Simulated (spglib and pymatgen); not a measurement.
Y5Si3C: one structure

A powder of Y5Si3C is hexagonal.

Simulated powder pattern, Cu Kα, λ = 1.54184 Å (kinematic, ideal powder, no thermal factors, no anomalous dispersion; the 18 strongest lines at most, above 1 %, up to 2θ = 90°):

```json
[
 {"2θ (°)": "21.03", "I/Imax (%)": "17"},
 {"2θ (°)": "24.32", "I/Imax (%)": "13"},
 {"2θ (°)": "25.18", "I/Imax (%)": "17"},
 {"2θ (°)": "30.22", "I/Imax (%)": "43"},
 {"2θ (°)": "32.37", "I/Imax (%)": "46"},
 {"2θ (°)": "34.94", "I/Imax (%)": "73"},
 {"2θ (°)": "35.29", "I/Imax (%)": "100"},
 {"2θ (°)": "36.85", "I/Imax (%)": "21"},
 {"2θ (°)": "51.69", "I/Imax (%)": "24"},
 {"2θ (°)": "53.93", "I/Imax (%)": "29"},
 {"2θ (°)": "56.96", "I/Imax (%)": "11"},
 {"2θ (°)": "57.73", "I/Imax (%)": "22"},
 {"2θ (°)": "57.91", "I/Imax (%)": "19"},
 {"2θ (°)": "67.05", "I/Imax (%)": "11"},
 {"2θ (°)": "68.14", "I/Imax (%)": "10"},
 {"2θ (°)": "70.64", "I/Imax (%)": "17"},
 {"2θ (°)": "73.32", "I/Imax (%)": "12"},
 {"2θ (°)": "85.46", "I/Imax (%)": "15"}
]
```

Problem. Index the lines and give the lattice centring and cell parameters.

Solution. Centring P, a = b = 8.4504 Å, c = 6.4667 Å, α = β = 90.00°, γ = 120.00°. Lines: 21.03° (1 1 -2 0), 24.32° (2 0 -2 0), 25.18° (1 1 -2 1), 30.22° (1 0 -1 2), 32.37° (2 1 -3 0), 34.94° (1 1 -2 2), 35.29° (2 1 -3 1), 36.85° (3 0 -3 0), 51.69° (2 2 -4 2), 53.93° (2 1 -3 3), 56.96° (0004), 57.73° (4 1 -5 0), 57.91° (4 0 -4 2), 67.05° (2 1 -3 4), 68.14° (3 3 -6 1), 70.64° (5 0 -5 2), 73.32° (3 3 -6 2), 85.46° (4 1 -5 4). The structure behind the pattern has space group P6₃/mcm (No. 193); the lines alone need not fix it.

Structure: Materials Project mp-1188646, relaxed with DFT. By spglib and pymatgen, symprec 0.01 Å.
